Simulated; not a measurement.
System: MoF2 (charge 0, quintet). The spin state was set by rule; other spins were not relaxed. SMILES: [F][Mo][F]
Coordinates optimised at B3LYP-D3(BJ)/def2-TZVP:
```xyz
3

Mo     0.0024     0.0079    -0.2140
F      1.7355     0.0001     0.5193
F     -1.7466    -0.0368     0.4792
```
Charge 0, spin multiplicity 5.

Question: Give the harmonic wavenumbers at B3LYP-D3(BJ)/def2-TZVP (finite differences of forces, unscaled).

Answer: 132, 634, 668 cm⁻¹. Zero-point energy 2.0 kcal/mol.

Question: From these and the geometry, give the ideal-gas thermochemistry at 298.15 K and 1 atm (rigid rotor, harmonic oscillator).

Answer: Point group C2v, rotational symmetry number 2. Rotational constants 36.44, 4.387, 3.915 GHz. S(trans) 40.59, S(rot) 22.38, S(vib) 3.66, S(elec, spin only) 3.20, S 69.8 cal/(mol K). H(298) - H(0) 2.96 kcal/mol; G - E(el) -15.8 kcal/mol.
